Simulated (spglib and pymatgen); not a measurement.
This cell was written in a non-standard basis with a shifted origin.

```xyz
2
Lattice="-3.2179 3.2392 5.1794 1.5494 -1.3090 3.1153 4.9793 -0.9243 -2.8648" Properties=species:S:1:pos:R:3 pbc="T T T"
Pm     3.2939    -0.4273     0.5902
Sm     1.4621     2.0144     2.5271
```

Reduce this cell to its standard setting and name the space group.

Hexagonal, point group -6m2, Pearson symbol hP2; the primitive cell holds 2 atoms. Sites, in one of the equivalent choices of origin:

Space group P-6m2 (No. 187); a = 3.717 Å, b = 3.717 Å, c = 5.818 Å, α = 90.00°, β = 90.00°, γ = 120.00°

```csv
atom,site,symmetry,x,y,z
Pm,1f,-6m2,0.6667,0.3333,0.5000
Sm,1c,-6m2,0.3333,0.6667,0.0000
```

Structure: Materials Project mp-1186634, relaxed with DFT. Analysis: spglib and pymatgen, 0.01 Å.
